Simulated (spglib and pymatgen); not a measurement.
Nd$_{2}$Zn$_{5}$Sn: one structure

Space group Cmcm (No. 63); a = 4.4290 Å, b = 16.5067 Å, c = 9.0297 Å, α = 90.00°, β = 90.00°, γ = 90.00°

```csv
atom,site,symmetry,x,y,z
Nd,4c,m2m,0.0000,0.2054,0.2500
Nd,4a,2/m..,0.0000,0.0000,0.0000
Zn,8f,m..,0.0000,0.1859,0.6092
Zn,8f,m..,0.0000,0.6564,0.0156
Zn,4c,m2m,0.0000,0.3940,0.2500
Sn,4c,m2m,0.0000,0.5546,0.2500
```

Problem. List the strongest reflections for neutron radiation (λ = 1.5401 Å).

Solution. Simulated powder pattern, neutron, λ = 1.5401 Å (kinematic, ideal powder, no thermal factors, coherent scattering alone; the 30 strongest lines at most, above 1 %, up to 2θ = 90°):

```
2θ (°)  d (Å)  I/Imax (%)          hkl
------  -----  ----------  -----------
28.72   3.105          27        (112)
32.51   2.751          21        (060)
32.63   2.741         100        (132)
33.83   2.647          77        (150)
36.46   2.462          66        (113)
38.27   2.349          45        (062)
39.89   2.257          24        (004)
40.70   2.215          78        (200)
44.57   2.031          34        (063)
44.62   2.028          22        (171)
45.59   1.988          19        (153)
48.11   1.889          42        (134)
53.02   1.725          17        (260)
54.06   1.694          23  (261)+(190)
57.09   1.611          46        (262)
58.30   1.581          25        (204)
61.93   1.497          40        (263)
65.61   1.421          14     (1 11 0)
67.87   1.379          48        (136)
68.99   1.360          29        (332)
69.25   1.355          38        (194)
69.69   1.348          23        (350)
71.30   1.321          22        (313)
71.64   1.316          20     (0 12 2)
76.24   1.247          15        (265)
79.40   1.206          20        (334)
85.80   1.131          32     (2 12 2)
86.04   1.129          20        (008)
87.18   1.117          21     (1 11 5)
88.13   1.107          25        (400)
```

Structure: Materials Project mp-1189924, relaxed with DFT. (spglib and pymatgen; tolerance 0.01 Å.)
